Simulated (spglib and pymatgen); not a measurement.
This cell was written in a non-standard basis with a shifted origin.

```
CELL_PARAMETERS angstrom
      6.25320     5.57324    -9.28621
    -10.80030    -6.80106     5.48736
      5.62886     9.92195    -5.12523
ATOMIC_POSITIONS crystal
  Al 0.51014 0.24665 0.77802
  Al 0.27449 0.38257 0.54986
  Al 0.77449 0.38257 0.04986
  Al 0.58356 0.76619 0.81711
  Al 0.96541 0.45712 0.74079
  Al 0.04174 0.76619 0.35894
  Al 0.03884 0.51849 0.32170
  Al 0.00265 0.24665 0.28551
  Al 0.77449 0.88257 0.54986
  Al 0.51014 0.75414 0.28551
  Al 0.96541 0.99894 0.28261
  Al 0.54633 0.51849 0.81421
  Al 0.50724 0.99894 0.74079
  Al 0.58356 0.30802 0.35894
  Al 0.03884 0.01100 0.81421
  Hf 0.27449 0.88257 0.04986
  Tb 0.53639 0.01352 0.31177
  Tb 0.47473 0.48269 0.25011
  Tb 0.01258 0.75162 0.78796
  Tb 0.07424 0.28245 0.84962
```

Determine the space group and list the independent atoms.

Trigonal, point group -3m, Pearson symbol hR20; the primitive cell holds 20 atoms. Sites, in one of the equivalent choices of origin:

Space group R-3m, hexagonal axes (No. 166); a = b = 6.0510 Å, c = 36.0240 Å, α = β = 90.00°, γ = 120.00°

```tsv
atom	site	symmetry	x	y	z
Tb	6c	3m	0.0000	0.0000	0.1310
Tb	6c	3m	0.0000	0.0000	0.3999
Hf	3a	-3m	0.0000	0.0000	0.0000
Al	9e	.2/m	0.0000	0.5000	0.0000
Al	18h	.m	0.5025	0.0050	0.1334
Al	18h	.m	0.3612	0.1806	0.0642
```

Structure: Materials Project mp-1105883, relaxed with DFT. Worked out with spglib and pymatgen to 0.01 Å.
